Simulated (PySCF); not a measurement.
Gas-phase reaction: SiBr2 + 4 BrF → SiF4 + 3 Br2

Energies from PySCF, thermal terms from the rigid-rotor harmonic-oscillator model, ideal gas at 1 bar. † marks an energy on the PBE0/def2-TZVP geometry and frequencies. CCSD(T) freezes the core. All species are closed-shell singlets. Br: all electrons, no relativistic terms. CCSD(T) isn't extrapolated to the basis-set limit; its ΔH°(298 K) is -1169.6 kJ in def2-SVP and -1221.8 kJ in def2-TZVPP. The harmonic model lacks anharmonicity and excited electronic states, which grow with temperature; levels with a mode under 35 cm⁻¹ are left out.

```json
[
 {"level": "CCSD(T)/def2-SVP†", "ΔE electronic, kJ": "-1182", "ΔH°(298 K), kJ": "-1170", "ΔS°(298 K), J/K": "-201", "ΔG°(800 K), kJ": "-1009"},
 {"level": "M06-2X/def2-TZVP†", "ΔE electronic, kJ": "-1264", "ΔH°(298 K), kJ": "-1252", "ΔS°(298 K), J/K": "-201", "ΔG°(800 K), kJ": "-1092"},
 {"level": "PBE/def2-TZVP†", "ΔE electronic, kJ": "-1129", "ΔH°(298 K), kJ": "-1117", "ΔS°(298 K), J/K": "-201", "ΔG°(800 K), kJ": "-957"},
 {"level": "PBE0/def2-QZVP†", "ΔE electronic, kJ": "-1207", "ΔH°(298 K), kJ": "-1195", "ΔS°(298 K), J/K": "-201", "ΔG°(800 K), kJ": "-1034"},
 {"level": "PBE0/def2-SVP†", "ΔE electronic, kJ": "-1166", "ΔH°(298 K), kJ": "-1154", "ΔS°(298 K), J/K": "-201", "ΔG°(800 K), kJ": "-993"},
 {"level": "r2SCAN/def2-TZVP†", "ΔE electronic, kJ": "-1230", "ΔH°(298 K), kJ": "-1218", "ΔS°(298 K), J/K": "-201", "ΔG°(800 K), kJ": "-1058"},
 {"level": "ωB97M-V/def2-TZVP†", "ΔE electronic, kJ": "-1201", "ΔH°(298 K), kJ": "-1189", "ΔS°(298 K), J/K": "-201", "ΔG°(800 K), kJ": "-1028"},
 {"level": "ωB97X-V/def2-TZVP†", "ΔE electronic, kJ": "-1208", "ΔH°(298 K), kJ": "-1196", "ΔS°(298 K), J/K": "-201", "ΔG°(800 K), kJ": "-1035"}
]
```
ΔH° is lowest at M06-2X/def2-TZVP† and highest at PBE/def2-TZVP†. No reference value is set beside these.
